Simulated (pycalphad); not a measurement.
Source of the numbers: pycalphad with the COST 507 light-alloy database (1999); pressure 1 atm. The data set is of 1999 and partly superseded. Kinetics are ignored, which matters at the lower temperatures.

Molar enthalpy of Li-50.6Al (at.%) in equilibrium (SER reference):

```tsv
T (°C)	H (kJ/mol)	phases
1327	35.03	LIQUID
1252	32.73	LIQUID
1177	30.44	LIQUID
1102	28.15	LIQUID
1027	25.88	LIQUID
952	23.60	LIQUID
877	21.33	LIQUID
802	19.06	LIQUID
752	17.54	LIQUID
727	16.78	LIQUID
702	0.16	ALLI
677	-0.72	ALLI
652	-1.59	ALLI
577	-4.16	ALLI
502	-6.64	ALLI
427	-9.04	ALLI
352	-11.35	ALLI
277	-13.56	ALLI
202	-15.72	ALLI
127	-17.79	ALLI
```

Cooling from 727 °C to 702 °C, across the freezing range, releases 16.6 kJ/mol, or 973 J/g. The slope is 30 J/(mol K) in the liquid and 35 J/(mol K) just below the solidus, where it includes any heat of precipitation. Liquidus 705 °C, solidus 704 °C. Changes were sought between steps of 25 K, so a narrower field can be missed.

Database names, with the compositions (at.%) that they take in these runs: ALLI: Al 51 Li 49.
